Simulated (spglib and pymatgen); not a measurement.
```yaml
crystal:
  lattice:
    - [5.01571, 0.00000, 0.00000]
    - [-2.50785, 4.34373, 0.00000]
    - [0.00000, 0.00000, 4.04621]
  atoms:
    - { symbol: Gd, position: [0.00000, 0.00000, 0.00000] }
    - { symbol: Cu, position: [0.50000, 0.50000, 0.50000] }
    - { symbol: Cu, position: [0.00000, 0.50000, 0.50000] }
    - { symbol: Cu, position: [0.50000, 0.00000, 0.50000] }
    - { symbol: Cu, position: [0.66667, 0.33333, 0.00000] }
    - { symbol: Cu, position: [0.33333, 0.66667, 0.00000] }
```

Task: Give the reciprocal lattice vectors (with 2π) and the volume of the Brillouin zone.

Result: rows in 1/Å:
```
1.2527  0.7232  0.0000
0.0000  1.4465  0.0000
0.0000  0.0000  1.5529
```

Zone volume 2.814 Å⁻³.

Task: Reduce the Γ-centred 10×10×11 Monkhorst–Pack mesh by symmetry and time reversal: how many points are left?

Result: 84 of 1100.

Coordinates from mp-636253 of the Materials Project (computed, not measured). Analysis: spglib and pymatgen, 0.01 Å.
